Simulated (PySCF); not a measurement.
Gas-phase reaction: HPO3 + H2 → PH3 + 3 O

Computed with PySCF and rigid-rotor harmonic-oscillator thermochemistry at 1 bar. † marks an energy on the PBE0/def2-TZVP geometry and frequencies; other levels use their own. MP2 and CCSD(T) freeze the core. 6-31G* has spherical d functions here. Open shells (unrestricted): O (multiplicity 3, electronic degeneracy 9); the rest are closed-shell singlets. Spin-orbit splitting is ignored; it lowers the true energy and changes the entropy of O. B3LYP is the form with VWN-RPA correlation. HPO3: computed as isolated molecules; such fragments, hydroxides, amides, oligomers or adducts are transient or little studied in the gas. MP2 isn't extrapolated to the basis-set limit; its ΔH°(298 K) is 1313.2 kJ in def2-SVP and 1516.9 kJ in def2-TZVPP. CCSD(T) isn't extrapolated to the basis-set limit; its ΔH°(298 K) is 1186.7 kJ in def2-SVP and 1376.8 kJ in def2-TZVPP. The harmonic model lacks anharmonicity and excited electronic states, which grow with temperature; levels with a mode under 35 cm⁻¹ are left out. Internal rotation in HPO3 is treated as a harmonic vibration of one conformer, which makes the entropy rough.

ΔH° and ΔS° at 298 K: B3LYP/def2-TZVP† 1402 kJ, 286 J/K; CCSD(T)/def2-SVP† 1187 kJ, 286 J/K; CCSD(T)/def2-TZVPP† 1377 kJ, 286 J/K; HF/6-31G* 635 kJ, 288 J/K; M06-2X/def2-TZVP† 1439 kJ, 286 J/K; MP2/def2-TZVPP† 1517 kJ, 286 J/K.

**Question.** With the heat capacities included, give log10 K (1 bar) at 500, 1200, 1400, 1600, 1800 K from B3LYP/def2-TZVP†, CCSD(T)/def2-SVP†, CCSD(T)/def2-TZVPP†, HF/6-31G*, M06-2X/def2-TZVP†, MP2/def2-TZVPP†.

**Answer.** 
```json
[
 {"T (K)": "500", "B3LYP/def2-TZVP†": "-131.5", "CCSD(T)/def2-SVP†": "-109.0", "CCSD(T)/def2-TZVPP†": "-128.9", "HF/6-31G*": "-51.3", "M06-2X/def2-TZVP†": "-135.4", "MP2/def2-TZVPP†": "-143.5"},
 {"T (K)": "1200", "B3LYP/def2-TZVP†": "-46.0", "CCSD(T)/def2-SVP†": "-36.6", "CCSD(T)/def2-TZVPP†": "-44.9", "HF/6-31G*": "-12.4", "M06-2X/def2-TZVP†": "-47.6", "MP2/def2-TZVPP†": "-51.0"},
 {"T (K)": "1400", "B3LYP/def2-TZVP†": "-37.2", "CCSD(T)/def2-SVP†": "-29.2", "CCSD(T)/def2-TZVPP†": "-36.3", "HF/6-31G*": "-8.5", "M06-2X/def2-TZVP†": "-38.6", "MP2/def2-TZVPP†": "-41.5"},
 {"T (K)": "1600", "B3LYP/def2-TZVP†": "-30.7", "CCSD(T)/def2-SVP†": "-23.6", "CCSD(T)/def2-TZVPP†": "-29.8", "HF/6-31G*": "-5.5", "M06-2X/def2-TZVP†": "-31.9", "MP2/def2-TZVPP†": "-34.4"},
 {"T (K)": "1800", "B3LYP/def2-TZVP†": "-25.6", "CCSD(T)/def2-SVP†": "-19.3", "CCSD(T)/def2-TZVPP†": "-24.8", "HF/6-31G*": "-3.2", "M06-2X/def2-TZVP†": "-26.6", "MP2/def2-TZVPP†": "-28.9"}
]
```
